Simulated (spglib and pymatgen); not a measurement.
# Zr3InF15: a form to analyse

Space group R-3c, hexagonal axes (No. 167); a = 12.1260 Å, b = 12.1260 Å, c = 11.1294 Å, α = 90.00°, β = 90.00°, γ = 120.00°

```csv
atom,site,symmetry,x,y,z
Zr,18e,.2,0.5698,0.5698,0.2500
In,6a,32,0.0000,0.0000,0.2500
F,18e,.2,0.2878,0.2878,0.2500
F,36f,1,0.0762,0.1592,0.1385
F,36f,1,0.2828,0.1917,0.0433
```

Q: Which reflections appear in the electron diffraction pattern down [211]?

A: one of each Friedel pair, out to 0.44 1/Å (kinematic intensities, thin crystal, no double diffraction; above 0.5 % of the strongest):

```json
[
 {"hkl": "1 -2 0", "g (1/Å)": "0.165", "d (Å)": "6.063", "I (%)": "2.2"},
 {"hkl": "2 -2 -2", "g (1/Å)": "0.262", "d (Å)": "3.819", "I (%)": "100"},
 {"hkl": "0 2 -2", "g (1/Å)": "0.262", "d (Å)": "3.819", "I (%)": "100"},
 {"hkl": "2 -3 -1", "g (1/Å)": "0.267", "d (Å)": "3.739", "I (%)": "17"},
 {"hkl": "1 -3 1", "g (1/Å)": "0.267", "d (Å)": "3.739", "I (%)": "17"},
 {"hkl": "2 -1 -3", "g (1/Å)": "0.316", "d (Å)": "3.164", "I (%)": "13"},
 {"hkl": "1 1 -3", "g (1/Å)": "0.316", "d (Å)": "3.164", "I (%)": "13"},
 {"hkl": "2 -4 0", "g (1/Å)": "0.330", "d (Å)": "3.032", "I (%)": "22"},
 {"hkl": "3 -4 -2", "g (1/Å)": "0.388", "d (Å)": "2.580", "I (%)": "1.2"},
 {"hkl": "1 -4 2", "g (1/Å)": "0.388", "d (Å)": "2.580", "I (%)": "1.2"},
 {"hkl": "2 0 -4", "g (1/Å)": "0.407", "d (Å)": "2.459", "I (%)": "8.1"},
 {"hkl": "3 -5 -1", "g (1/Å)": "0.425", "d (Å)": "2.355", "I (%)": "1.5"},
 {"hkl": "2 -5 1", "g (1/Å)": "0.425", "d (Å)": "2.355", "I (%)": "1.5"},
 {"hkl": "3 -2 -4", "g (1/Å)": "0.439", "d (Å)": "2.278", "I (%)": "4.3"},
 {"hkl": "1 2 -4", "g (1/Å)": "0.439", "d (Å)": "2.278", "I (%)": "4.3"}
]
```

Coordinates from mp-34291 of the Materials Project (computed, not measured). Analysis: spglib and pymatgen, 0.01 Å.
